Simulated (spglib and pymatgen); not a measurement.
Total pair distribution g(r) of the ideal crystal, all pairs weighted alike, broadened by a Gaussian of σ = 0.08 Å:

```tsv
r (Å)	g(r)
1.1	0.00
1.2	0.10
1.3	0.82
1.4	1.46
1.5	0.55
1.6	0.04
1.7	0.00
1.8	0.01
1.9	0.13
2.0	0.91
2.1	2.21
2.2	2.62
2.3	1.46
2.4	0.68
2.5	0.28
2.6	0.05
2.7	0.15
2.8	0.56
2.9	0.80
3.0	0.59
3.1	1.71
3.2	3.29
3.3	1.88
3.4	0.87
3.5	1.06
3.6	0.99
3.7	0.96
3.8	1.08
3.9	1.01
4.0	0.85
4.1	0.63
4.2	0.60
4.3	0.75
4.4	0.86
4.5	1.05
4.6	0.92
4.7	0.64
4.8	0.63
4.9	1.11
5.0	1.61
5.1	1.25
5.2	0.74
5.3	0.74
5.4	1.14
5.5	1.80
5.6	1.34
5.7	0.78
5.8	0.84
5.9	0.67
6.0	0.63
```

Task: Pick the candidate that matches the pair distribution.
A. LaSc3(BO3)4, C2/c (No. 15), a = 7.7256 Å, b = 9.8716 Å, c = 12.0303 Å, α = γ = 90.00°, β = 105.11°
B. HoSc(BO3)2, R-3, hexagonal axes (No. 148), a = b = 4.8975 Å, c = 16.0563 Å, α = β = 90.00°, γ = 120.00°
C. ScFe2BO5, Pbam (No. 55), a = 9.6547 Å, b = 12.7157 Å, c = 3.1780 Å, α = β = γ = 90.00°
D. YSc(BO3)2, R-3, hexagonal axes (No. 148), a = b = 4.9105 Å, c = 16.1191 Å, α = β = 90.00°, γ = 120.00°

Result: C, ScFe2BO5, Pbam (No. 55), a = 9.6547 Å, b = 12.7157 Å, c = 3.1780 Å, α = β = γ = 90.00°

Other candidates: LaSc3(BO3)4, DFT-relaxed, Materials Project mp-6217; HoSc(BO3)2, DFT-relaxed, Materials Project mp-1223873; YSc(BO3)2, DFT-relaxed, Materials Project mp-1215941.

The structure is the DFT-relaxed one (GGA, GGA+U or r2SCAN) of Materials Project entry mp-1094074. Analysis: spglib and pymatgen, 0.01 Å.
